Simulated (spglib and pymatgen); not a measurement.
Simulated powder pattern, Co Kα, λ = 1.79026 Å (kinematic, ideal powder, no thermal factors, no anomalous dispersion; the 14 strongest lines at most, above 1 %, up to 2θ = 90°):

| 2θ (°) | I/Imax (%) |
|---|---|
| 22.40 | 7.0 |
| 39.09 | 8.4 |
| 39.97 | 15 |
| 45.71 | 20 |
| 51.12 | 100 |
| 51.84 | 76 |
| 56.31 | 16 |
| 56.65 | 57 |
| 57.65 | 20 |
| 70.68 | 8.7 |
| 79.49 | 5.9 |
| 80.06 | 5.6 |
| 81.20 | 7.2 |
| 89.74 | 4.6 |

Question: To which candidate does the pattern belong?
(A) Tb3Si3Ni, Imm2 (No. 44), a = 3.9351 Å, b = 4.1540 Å, c = 17.4606 Å, α = β = γ = 90.00°
(B) Ga3SiNi4, R3, hexagonal axes (No. 146), a = b = 6.5714 Å, c = 7.8565 Å, α = β = 90.00°, γ = 120.00°
(C) Nd3Si3Ni, Imm2 (No. 44), a = 4.0293 Å, b = 4.3299 Å, c = 18.0058 Å, α = β = γ = 90.00°
(D) Ga(SiNi3)2, Pm (No. 6), a = 4.9420 Å, b = 3.7119 Å, c = 21.3638 Å, α = γ = 90.00°, β = 90.52°

Answer: B, Ga3SiNi4, R3, hexagonal axes (No. 146), a = b = 6.5714 Å, c = 7.8565 Å, α = β = 90.00°, γ = 120.00°

Other candidates: Ga(SiNi3)2, DFT-relaxed, Materials Project mp-1225418; Nd3Si3Ni, DFT-relaxed, Materials Project mp-1220236; Tb3Si3Ni, DFT-relaxed, Materials Project mp-1217636.

Coordinates from mp-1224819 of the Materials Project (computed, not measured). Analysis: spglib and pymatgen, 0.01 Å.
